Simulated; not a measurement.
An input for the program (ZnSe (Stilleite)):

```yaml
crystal:
  lattice:
    - [0.0, 2.8338, 2.8338]
    - [2.8338, 0.0, 2.8338]
    - [2.8338, 2.8338, 0.0]
  atoms:
    - { symbol: Zn, position: [0.0, 0.0, 0.0] }
    - { symbol: Se, position: [0.25, 0.25, 0.25] }
kpoints:
  mp_grid: { grid: [6, 6, 6] }
hamiltonian:
  xc: pbe
  hubbard:
    projectors: ortho-atomic
    sites: [{ species: Zn, l: d, u_eff: 2.0 }]
  pseudopotentials: { kind: paw, paw: { folder: soft_1 } }
scf:
  occupations: { method: fixed }
gw:
  n_empty_bands: 189
  ecut_chi: 150.0
  qp_bands: [v2, c2]
  qp_kpoints: band_edges
  screening: { model: contour_deformation }
```

```sh
dft run input.yaml --threads 3 --pin off --max-ram 92160MiB --backend cuda --events-out ev --progress --plain --runs-dir out --devices 1 --max-vram 13GiB
```

**Question.** How long will it take on 1 × NVIDIA H100 80GB HBM3 (shared by 6 runs) with 3 threads of AMD EPYC 7R13 (Zen 3), shared host, and how much memory?

It took 24 s; on shared hardware allow 12 s to 48 s. Peak host memory was 1.2 GiB. The sizes that set the cost: 893 plane waves a state, 16 irreducible k points, 203 bands summed, 181 plane waves in the screening and 8 SCF cycles.

The screening grows as filled bands × empty bands × pairs of k points, times the square of the screening basis for the matrix.

[Paths, hosts, dates, memory and timing lines, banners, echoed tables and standing remarks are left out of the program output.]

[Logs are printed without paths, hosts, clocks, repeated set-up lines and the standing remarks that a program may print on its own settings, such as how far it seeks lower states.]

[Runs of the session that timed out or met a known fault of the program may be left out.]

[Cells called generated may have been cut or substituted from an entry of the Crystallography Open Database or the Materials Project.]

[Hosts, paths, dates, database ids (printed as entryN), source tags and the programs' standing remarks are cut or masked in the printed files.]
